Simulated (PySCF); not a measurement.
Gas-phase reaction: AlCl + AlH2Cl + Cl2 = 2 AlHCl2

Computed with PySCF and rigid-rotor harmonic-oscillator thermochemistry at 1 bar. † marks an energy on the PBE0/def2-TZVP geometry and frequencies; other levels use their own. MP2 and CCSD(T) freeze the core. 6-31G* has spherical d functions here. All species are closed-shell singlets. B3LYP is the form with VWN-RPA correlation. AlH2Cl, AlHCl2: computed as isolated molecules; such fragments, hydroxides, amides, oligomers or adducts are transient or little studied in the gas. MP2 isn't extrapolated to the basis-set limit. CCSD(T) isn't extrapolated to the basis-set limit.

| level | ΔH°(298 K), kJ |
|---|---|
| B3LYP/6-31G* | ___ |
| B3LYP/def2-TZVP† | -521 |
| BLYP/def2-TZVP† | -494 |
| CCSD(T)/def2-SVP† | ___ |
| CCSD(T)/def2-TZVPP† | -548 |
| HF/6-31G* | ___ |
| HF/def2-TZVP† | -563 |
| M06-2X/def2-TZVP† | ___ |
| MP2/def2-SVP† | -599 |
| PBE0/def2-QZVP† | -539 |
| PBE0/def2-TZVP | -540 |

Task: Fill in the missing entries.

Result: 
- B3LYP/6-31G*, ΔH°(298 K), kJ: -526
- CCSD(T)/def2-SVP†, ΔH°(298 K), kJ: -562
- HF/6-31G*, ΔH°(298 K), kJ: -571
- M06-2X/def2-TZVP†, ΔH°(298 K), kJ: -544
